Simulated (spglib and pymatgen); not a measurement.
```cif
data_Fe2SbTe3
_chemical_formula_sum 'Fe2 Sb1 Te3'
_space_group_name_H-M_alt 'Pm'
_space_group_IT_number 6
_space_group_name_Hall 'P -2y'
_cell_length_a 5.33699
_cell_length_b 3.79360
_cell_length_c 6.31259
_cell_angle_alpha 90.000
_cell_angle_beta 90.836
_cell_angle_gamma 90.000
loop_
_atom_site_label
_atom_site_type_symbol
_atom_site_symmetry_multiplicity
_atom_site_Wyckoff_symbol
_atom_site_fract_x
_atom_site_fract_y
_atom_site_fract_z
_atom_site_occupancy
Fe1 Fe 1 b 0.50319 0.50000 0.50020 1
Fe2 Fe 1 a 0.00022 0.00000 0.00242 1
Sb1 Sb 1 b 0.28568 0.50000 0.85412 1
Te1 Te 1 b 0.70854 0.50000 0.13977 1
Te2 Te 1 a 0.77844 0.00000 0.63962 1
Te3 Te 1 a 0.22393 0.00000 0.36388 1
```

Task: Do the factor-group analysis of the Γ-point phonons.

Result: Point group m, 6 atoms in the primitive cell, 18 modes. Γ = 12A' + 6A''. Acoustic: 2A' + A''. IR active: 10A' + 5A''. Raman active: 10A' + 5A''. Silent: none. (Labels as in phonopy's character tables, standard setting.)

Task: State what symmetry allows for the dielectric, piezoelectric and elastic tensors.

Result: 
| Item | Result |
|---|---|
| Point group | m |
| Centre of inversion | no |
| Chiral (Sohncke) group | no |
| Spontaneous polarisation | allowed, components x, z |
| Dielectric tensor | 4 independent; non-zero ε11, ε22, ε33, ε13 |
| Piezoelectric tensor | 10 independent; non-zero d11, d12, d13, d15, d24, d26, d31, d32, d33, d35 |
| Elastic tensor | 13 independent; non-zero C11, C12, C13, C15, C22, C23, C25, C33, C35, C44, C46, C55, C66 |

(Cartesian frame: b along y, a along x; Voigt indices.)

The structure is the DFT-relaxed one (GGA, GGA+U or r2SCAN) of Materials Project entry mp-1224691. (spglib and pymatgen; tolerance 0.01 Å.)
